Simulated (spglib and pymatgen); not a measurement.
**Cs2KSbF6: a form to analyse**

```cif
data_Cs8F24K4Sb4
_chemical_formula_sum 'K4 Cs8 Sb4 F24'
_space_group_name_H-M_alt 'Fm-3m'
_space_group_IT_number 225
_space_group_name_Hall '-F 4 2 3'
_cell_length_a 9.64292
_cell_length_b 9.64292
_cell_length_c 9.64292
_cell_angle_alpha 90.000
_cell_angle_beta 90.000
_cell_angle_gamma 90.000
loop_
_atom_site_label
_atom_site_type_symbol
_atom_site_symmetry_multiplicity
_atom_site_Wyckoff_symbol
_atom_site_fract_x
_atom_site_fract_y
_atom_site_fract_z
_atom_site_occupancy
K1 K 4 b 0.50000 0.50000 0.50000 1
Cs1 Cs 8 c 0.25000 0.25000 0.25000 1
Sb1 Sb 4 a 0.00000 0.00000 0.00000 1
F1 F 24 e 0.00000 0.00000 0.22967 1
```

Problem. List the strongest reflections for Mo Kα radiation (λ = 0.71073 Å).

Solution. Simulated powder pattern, Mo Kα, λ = 0.71073 Å (kinematic, ideal powder, no thermal factors, no anomalous dispersion; the 30 strongest lines at most, above 1 %, up to 2θ = 45°):

| 2θ (°) | d (Å) | I/Imax (%) | hkl |
|---|---|---|---|
| 7.32 | 5.567 | 13 | (111) |
| 8.45 | 4.821 | 2.0 | (200) |
| 11.97 | 3.409 | 100 | (220) |
| 14.04 | 2.907 | 5.1 | (311) |
| 14.67 | 2.784 | 13 | (222) |
| 16.95 | 2.411 | 40 | (400) |
| 18.49 | 2.212 | 1.5 | (331) |
| 18.97 | 2.156 | 1.7 | (420) |
| 20.80 | 1.968 | 46 | (422) |
| 22.08 | 1.856 | 3.6 | (511)+(333) |
| 24.07 | 1.705 | 28 | (440) |
| 25.19 | 1.630 | 3.4 | (531) |
| 25.55 | 1.607 | 1.1 | (442)+(600) |
| 26.96 | 1.525 | 23 | (620) |
| 28.30 | 1.454 | 4.6 | (622) |
| 29.59 | 1.392 | 9.4 | (444) |
| 30.52 | 1.350 | 2.1 | (551)+(711) |
| 32.02 | 1.289 | 27 | (642) |
| 32.89 | 1.255 | 1.5 | (553)+(731) |
| 34.29 | 1.205 | 4.3 | (800) |
| 36.44 | 1.136 | 13 | (822)+(660) |
| 37.22 | 1.113 | 1.1 | (751)+(555) |
| 37.48 | 1.106 | 1.6 | (662) |
| 38.49 | 1.078 | 11 | (840) |
| 39.24 | 1.058 | 1.1 | (911)+(753) |
| 40.45 | 1.028 | 6.6 | (664) |
| 42.33 | 0.984 | 7.9 | (844) |
| 44.15 | 0.946 | 14 | (862)+(10 2 0) |

The structure is the DFT-relaxed one (GGA, GGA+U or r2SCAN) of Materials Project entry mp-1111020. (spglib and pymatgen; tolerance 0.01 Å.)
